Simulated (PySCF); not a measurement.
Gas-phase reaction: 2 SiF(OH)3 ⇌ SiF2(OH)2 + Si(OH)4

Method: PySCF energies plus ideal-gas RRHO corrections (1 bar). † marks an energy on the PBE0/def2-TZVP geometry and frequencies. MP2 freezes the core. All species are closed-shell singlets. SiF(OH)3, SiF2(OH)2: computed as isolated molecules; such fragments, hydroxides, amides, oligomers or adducts are transient or little studied in the gas. MP2 isn't extrapolated to the basis-set limit.

PBE0/def2-QZVP† gives ΔH°(298 K) = 1 kJ.

Q: What do ωB97M-V/def2-TZVP†, MP2/def2-SVP†, HF/def2-TZVP† give?

A: ωB97M-V/def2-TZVP†: 1 kJ; MP2/def2-SVP†: 2 kJ; HF/def2-TZVP†: 2 kJ. For scale, ΔH°(298 K) is 1 kJ at this level, 1 kJ at ωB97M-V/def2-TZVP†, and runs from -1 to 17 kJ over the 20 levels computed.
